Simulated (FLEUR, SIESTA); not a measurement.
A FLEUR input for a self-consistent single point of LuC2 (P1, 3 atoms in the cell) (DFT, PBEsol, all-electron FLAPW (FLEUR), scalar-relativistic valence):

Input of the input generator:

```
LuC2
&input film=f /
-1.7780450000 2.3367550000 2.4315050000
1.7780450000 -2.3367550000 2.4315050000
1.7780450000 2.3367550000 -2.4315050000
1.8897261246
1.0 1.0 1.0

3
71 -0.0026970000 -0.0027700000 -0.0003120000
6 0.6432490000 0.5045300000 0.1482190000
6 0.3594480000 0.4982400000 0.8520930000

&comp jspins=1 /
&exco xctyp='PBEs' /
&kpt div1=7 div2=8 div3=8 gamma=t /
&end /
```

```xml
<?xml version="1.0" encoding="UTF-8" standalone="no"?>
<fleurInput fleurInputVersion="0.39">
   <comment>
      LuC2                                                                                                
   </comment>
   <calculationSetup>
      <cutoffs Kmax="4.5" Gmax="22.5" GmaxXC="22.5" numbands="0"/>
      <scfLoop itmax="100" minDistance="0.00001" maxIterBroyd="40" imix="Anderson" alpha="0.05" precondParam="0.0" spinf="2.0"/>
      <coreElectrons ctail="T" frcor="F" kcrel="0" coretail_lmax="0"/>
      <xcFunctional name="PBEs" relativisticCorrections="F"/>
      <magnetism jspins="1"/>
      <soc l_soc="F" theta="0.0" phi="0.0" spav="F"/>
      <expertModes spex="0" secvar="F"/>
      <geometryOptimization l_f="T" forcealpha="1.0" forcemix="BFGS" epsdisp="0.00001" epsforce="0.00001"/>
      <ldaU l_linMix="F" mixParam="0.05" spinf="1.0"/>
   </calculationSetup>
   <cell>
      <bzIntegration valenceElectrons="33.0" mode="gauss" fermiSmearingEnergy="0.00999582">
         <kPointListSelection listName="default-1"/>
         <!-- k-points included here -->
         <xi:include xmlns:xi="http://www.w3.org/2001/XInclude" href="kpts.xml"> </xi:include>
      </bzIntegration>
      <!-- symmetry operations included here -->
      <xi:include xmlns:xi="http://www.w3.org/2001/XInclude" href="sym.xml"> </xi:include>
      <bulkLattice scale="1.0">
         <bravaisMatrix>
            <row-1>   -3.3600180872144070     4.4158269702896726     4.5948785205955227</row-1>
            <row-2>    3.3600180872144070    -4.4158269702896726     4.5948785205955227</row-2>
            <row-3>    3.3600180872144070     4.4158269702896726    -4.5948785205955227</row-3>
         </bravaisMatrix>
      </bulkLattice>
   </cell>
   <atomSpecies>
      <species name="Lutetium (Lu)" element="Lu" atomicNumber="71">
         <mtSphere radius="2.66" gridPoints="879" logIncrement="0.015"/>
         <atomicCutoffs lmax="10" lnonsphr="8"/>
         <electronConfig flipSpins="F">
            <coreConfig>(1s1/2) (2s1/2) (2p1/2) (2p3/2) (3s1/2) (3p1/2) (3p3/2) (4s1/2) (3d3/2) (3d5/2) (4p1/2) (4p3/2) (4d3/2) (4d5/2)</coreConfig>
            <valenceConfig>(5s1/2) (5p1/2) (5p3/2) (6s1/2) (4f5/2) (4f7/2) (5d3/2) (5d5/2)</valenceConfig>
            <stateOccupation state="(5d3/2)" spinUp="0.2" spinDown="0.2"/>
            <stateOccupation state="(5d5/2)" spinUp="0.3" spinDown="0.3"/>
         </electronConfig>
         <energyParameters s="6" p="6" d="5" f="4"/>
         <lo type="SCLO" l="0" n="5" eDeriv="0"/>
         <lo type="SCLO" l="1" n="5" eDeriv="0"/>
         <lo type="SCLO" l="2" n="5" eDeriv="2"/>
         <lo type="SCLO" l="3" n="4" eDeriv="2"/>
      </species>
      <species name="Carbon (C)" element="C" atomicNumber="6">
         <mtSphere radius="1.17" gridPoints="387" logIncrement="0.026"/>
         <atomicCutoffs lmax="4" lnonsphr="3"/>
         <electronConfig flipSpins="F">
            <coreConfig>(1s1/2)</coreConfig>
            <valenceConfig>(2s1/2) (2p1/2) (2p3/2)</valenceConfig>
            <stateOccupation state="(2p1/2)" spinUp="0.3333333333333" spinDown="0.3333333333333"/>
            <stateOccupation state="(2p3/2)" spinUp="0.6666666666667" spinDown="0.6666666666667"/>
         </electronConfig>
         <energyParameters s="2" p="2" d="3" f="4"/>
         <lo type="SCLO" l="0" n="2" eDeriv="2"/>
         <lo type="SCLO" l="1" n="2" eDeriv="2"/>
         <lo type="SCLO" l="2" n="3" eDeriv="2"/>
      </species>
   </atomSpecies>
   <atomGroups>
      <atomGroup species="Lutetium (Lu)">
         <relPos label="                   1">-.0026970000 -.0027700000 -.0003120000</relPos>
         <force calculate="T" relaxXYZ="TTT"/>
      </atomGroup>
      <atomGroup species="Carbon (C)">
         <relPos label="                   2">-.3567510000 -.4954700000 .1482190000</relPos>
         <force calculate="T" relaxXYZ="TTT"/>
      </atomGroup>
      <atomGroup species="Carbon (C)">
         <relPos label="                   3">.3594480000 .4982400000 -.1479070000</relPos>
         <force calculate="T" relaxXYZ="TTT"/>
      </atomGroup>
   </atomGroups>
   <output dos="F" band="F" slice="F">
      <checks vchk="F" cdinf="F"/>
      <bandDOS minEnergy="-.5*Htr" maxEnergy="0.5*Htr" sigma="0.015" storeEVData="T"/>
      <vacuumDOS vacdos="F" integ="F" star="F" nstars="0" locx1="0.0" locy1="0.0" locx2="0.0" locy2="0.0" nstm="0" tworkf="0.0"/>
      <unfoldingBand unfoldBand="F" supercellX="1" supercellY="1" supercellZ="1"/>
      <plotting iplot="0" polar="F">
         <plot TwoD="T" vec1="  1.0  0.0  0.0" vec2="  0.0  1.0  0.0" vec3="  0.0  0.0  1.0" zero="  0.0  0.0  0.0" file="plot"/>
      </plotting>
      <chargeDensitySlicing numkpt="0" minEigenval="0.0" maxEigenval="0.0" nnne="0" pallst="F"/>
      <specialOutput eonly="F"/>
      <magneticCircularDichroism mcd="F" energyLo="-10.0" energyUp="0.0"/>
   </output>
  <!-- We include the file relax.xml here to enable relaxations (see documentation) -->
  <xi:include xmlns:xi="http://www.w3.org/2001/XInclude" href="relax.xml"> <xi:fallback/> </xi:include>
</fleurInput>
```

**Question.** Translate this input to SIESTA.

**Answer.** This is the input that was run; spellings and numerical settings could be chosen otherwise.

```
# files in the folder: Lu.psml C.psml (PseudoDojo PBEsol standard)
SystemName  LuC2
SystemLabel luc2

NumberOfAtoms                3
NumberOfSpecies              2
%block ChemicalSpeciesLabel
  1 71 Lu
  2 6 C
%endblock ChemicalSpeciesLabel
LatticeConstant              1.0 Ang
%block LatticeVectors
    -1.778045000    2.336755000    2.431505000
     1.778045000   -2.336755000    2.431505000
     1.778045000    2.336755000   -2.431505000
%endblock LatticeVectors
AtomicCoordinatesFormat      Ang
%block AtomicCoordinatesAndAtomicSpecies
    -0.000684547   -0.000558484   -0.012534408  1
     0.016891428    0.670503806    2.430435138  2
     1.761838120    1.666809678    0.013604270  2
%endblock AtomicCoordinatesAndAtomicSpecies

XC.functional                GGA
XC.authors                   PBEsol
PAO.BasisSize                DZP
PAO.EnergyShift              0.005 Ry
MeshCutoff                   300 Ry
%block kgrid.MonkhorstPack
    7   0   0  0.0
    0   8   0  0.0
    0   0   8  0.0
%endblock kgrid.MonkhorstPack
OccupationFunction           MP
OccupationMPOrder            0
ElectronicTemperature        3156.43 K

MaxSCFIterations             150
SCF.Mixer.Method             Pulay
SCF.Mixer.Weight             0.1
SCF.Mixer.History            8
SCF.DM.Tolerance             1.0E-05
Diag.ParallelOverK           true
WriteForces                  true
```

Basis, cutoffs, solver keys and any potentials are the target program's own. This input uses DFT, GGA PBEsol, numerical atomic orbitals DZP, PseudoDojo PBEsol standard norm-conserving potentials (rewritten from UPF to PSML).

The starting cell comes from a database of computed structures (which also holds hypothetical and non-ambient phases and stackings), without a prior relaxation at this level. Its atoms were displaced at random from the sites of space group no. 71.
